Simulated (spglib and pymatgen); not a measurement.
# TlHgAsS3 in Cmce

Space group Cmce (No. 64); a = 8.4081 Å, b = 9.3566 Å, c = 16.6801 Å, α = β = γ = 90.00°

```
atom  site  symmetry       x       y       z
----  ----  --------  ------  ------  ------
Tl      8f       m..  0.0000  0.3336  0.4494
Hg      8e       .2.  0.2500  0.1721  0.2500
As      8f       m..  0.0000  0.4267  0.1096
S      16g         1  0.2855  0.0774  0.1088
S       8f       m..  0.0000  0.3548  0.2386
```

Question: List all atoms of the conventional cell.

Answer: 48 atoms, in fractional coordinates:

| atom | x | y | z |
|---|---|---|---|
| Tl | 0.0000 | 0.1664 | 0.9494 |
| Tl | 0.0000 | 0.3336 | 0.4494 |
| Tl | 0.0000 | 0.6664 | 0.5506 |
| Tl | 0.0000 | 0.8336 | 0.0506 |
| Tl | 0.5000 | 0.1664 | 0.5506 |
| Tl | 0.5000 | 0.3336 | 0.0506 |
| Tl | 0.5000 | 0.6664 | 0.9494 |
| Tl | 0.5000 | 0.8336 | 0.4494 |
| Hg | 0.2500 | 0.1721 | 0.2500 |
| Hg | 0.2500 | 0.3279 | 0.7500 |
| Hg | 0.2500 | 0.6721 | 0.2500 |
| Hg | 0.2500 | 0.8279 | 0.7500 |
| Hg | 0.7500 | 0.1721 | 0.2500 |
| Hg | 0.7500 | 0.3279 | 0.7500 |
| Hg | 0.7500 | 0.6721 | 0.2500 |
| Hg | 0.7500 | 0.8279 | 0.7500 |
| As | 0.0000 | 0.0733 | 0.6096 |
| As | 0.0000 | 0.4267 | 0.1096 |
| As | 0.0000 | 0.5733 | 0.8904 |
| As | 0.0000 | 0.9267 | 0.3904 |
| As | 0.5000 | 0.0733 | 0.8904 |
| As | 0.5000 | 0.4267 | 0.3904 |
| As | 0.5000 | 0.5733 | 0.6096 |
| As | 0.5000 | 0.9267 | 0.1096 |
| S | 0.2145 | 0.0774 | 0.3912 |
| S | 0.2145 | 0.4226 | 0.8912 |
| S | 0.2145 | 0.5774 | 0.1088 |
| S | 0.2145 | 0.9226 | 0.6088 |
| S | 0.2855 | 0.0774 | 0.1088 |
| S | 0.2855 | 0.4226 | 0.6088 |
| S | 0.2855 | 0.5774 | 0.3912 |
| S | 0.2855 | 0.9226 | 0.8912 |
| S | 0.7145 | 0.0774 | 0.1088 |
| S | 0.7145 | 0.4226 | 0.6088 |
| S | 0.7145 | 0.5774 | 0.3912 |
| S | 0.7145 | 0.9226 | 0.8912 |
| S | 0.7855 | 0.0774 | 0.3912 |
| S | 0.7855 | 0.4226 | 0.8912 |
| S | 0.7855 | 0.5774 | 0.1088 |
| S | 0.7855 | 0.9226 | 0.6088 |
| S | 0.0000 | 0.1452 | 0.7386 |
| S | 0.0000 | 0.3548 | 0.2386 |
| S | 0.0000 | 0.6452 | 0.7614 |
| S | 0.0000 | 0.8548 | 0.2614 |
| S | 0.5000 | 0.1452 | 0.7614 |
| S | 0.5000 | 0.3548 | 0.2614 |
| S | 0.5000 | 0.6452 | 0.7386 |
| S | 0.5000 | 0.8548 | 0.2386 |

Coordinates from mp-555199 of the Materials Project (computed, not measured). Worked out with spglib and pymatgen to 0.01 Å.
